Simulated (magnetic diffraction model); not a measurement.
# Solving a magnetic structure from powder neutron data: MgNi4S5

Space group C2/m (no. 12), a = 12.3630 Å, b = 3.7510 Å, c = 9.1250 Å, β = 118.94°.

```csv
site,atom,x,y,z
4i,Ni,0.8971,1/2,0.5949
4i,Ni,0.8052,0,0.2043
4i,S,0.9010,1/2,0.0934
4i,S,0.2995,1/2,0.6996
2c,S,0,0,1/2
2a,Mg,0,0,0
```

This is a made-up structure (elements placed in a structure type, unrelaxed), so the numbers test the method and describe no known phase.

Only Ni is taken to order (form factors of Ni2+); orders and moment sizes are assumed, and not adapted to the symmetry. Radiation: neutrons of λ = 2.36 Å, 3° to 55°; isotropic B of 0.85 Å² (Ni), 0.74 Å² (S) and 0.72 Å² (Mg). The intensities are simulated: I ∝ L Σ (|F_N|² + |F_M⊥|²) for unpolarised neutrons, with F_M = 2.695 fm/μB × Σ f(s) S exp(2πi Q·r) exp(−B s²) at Q = H ± k (one set where k and −k are equivalent), only the part normal to Q counting and L = 1/(sin²θ cos θ). For collinear order S is the moment m, which repeats by lattice and centring translations R with the sign exp(−2πi k·R). Form factors are spin-only for 3d ions and dipole or tabulated for f ions, scattering lengths are Sears's of 1992, and absorption is left out. A label names one of the reflections at its angle. The strongest nuclear line in the range is 100, and lines under 0.2 are left out.

Above the ordering temperature:

```csv
2θ (°),index,I
17.00,(0 0 1),3.9
22.55,(2 0 -1),1.7
25.20,(2 0 0),1.2
31.25,(2 0 -2),0.7
34.38,(0 0 2),0.4
38.90,(1 1 0),0.8
40.02,(1 1 -1),1.1
45.30,(1 1 1),37.3
45.54,(4 0 -1),18.4
45.66,(2 0 -3),18.5
46.03,(4 0 -2),0.2
48.24,(1 1 -2),1.2
50.37,(3 1 -1),1.4
51.73,(4 0 0),0.9
52.63,(0 0 3),0.3
52.74,(2 0 2),50.2
53.08,(4 0 -3),0.3
53.10,(3 1 -2),100.0
53.99,(3 1 0),0.7
```

Below it (cell unchanged):

```csv
2θ (°),I
17.00,9.3
22.55,6.2
25.20,1.6
31.25,3.5
34.38,1.8
38.90,4.0
40.02,4.3
45.30,37.3
45.54,18.4
45.66,18.5
46.03,1.1
48.24,2.8
50.37,2.6
51.73,1.0
52.63,0.6
52.74,50.2
53.08,1.0
53.10,100.0
53.99,1.6
```

**Question.** Find the propagation vector, then choose among these models:
A. collinear moments along [010], 1.66 μB on Ni; signs + at (0.8971, 1/2, 0.5949), − at (0.8052, 0, 0.2043), − at (0.1948, 0, 0.7957), + at (0.1029, 1/2, 0.4051)
B. collinear moments along [101], 1.66 μB on Ni; signs + at (0.8971, 1/2, 0.5949), − at (0.8052, 0, 0.2043), + at (0.1948, 0, 0.7957), + at (0.1029, 1/2, 0.4051)
C. collinear moments along [101], 1.66 μB on Ni; signs + at (0.8971, 1/2, 0.5949), − at (0.8052, 0, 0.2043), − at (0.1948, 0, 0.7957), + at (0.1029, 1/2, 0.4051)
D. collinear moments along [010], 1.66 μB on Ni; signs + at (0.8971, 1/2, 0.5949), − at (0.8052, 0, 0.2043), + at (0.1948, 0, 0.7957), + at (0.1029, 1/2, 0.4051)

No line moves, and magnetic intensity falls on nuclear lines such as the one at 17.00°, so the magnetic cell equals the chemical primitive cell: k = 0.

Magnetic intensity, observed (below minus above) and for each model:

| 2θ (°) | index | observed | A | B | C | D |
| --- | --- | --- | --- | --- | --- | --- |
| 17.00 | (0 0 1) | 5.4 | 10.9 | 7.1 | 5.4 | 14.2 |
| 22.55 | (2 0 -1) | 4.5 | 6.3 | 1.4 | 4.5 | 2.0 |
| 25.20 | (2 0 0) | 0.3 | 4.1 | 0.1 | 0.3 | 1.8 |
| 34.38 | (0 0 2) | 1.4 | 2.7 | 0.4 | 1.4 | 0.8 |
| 36.99 | (2 0 1) | <0.2 | 2.1 | <0.2 | <0.2 | 2.2 |
| 38.90 | (1 1 0) | 3.2 | 0.4 | 3.8 | 3.2 | 0.5 |
| 40.02 | (1 1 -1) | 3.3 | 0.5 | 1.2 | 3.3 | 0.2 |
| 48.24 | (1 1 -2) | 1.7 | 0.7 | 0.7 | 1.7 | 0.3 |

Model C matches.

The structure used: k = (0 0 0), collinear moments along [101], 1.66 μB on Ni; signs + at (0.8971, 1/2, 0.5949), − at (0.8052, 0, 0.2043), − at (0.1948, 0, 0.7957), + at (0.1029, 1/2, 0.4051).

[Logs are printed without paths, hosts, clocks, repeated set-up lines and the standing remarks that a program may print on its own settings, such as how far it seeks lower states.]
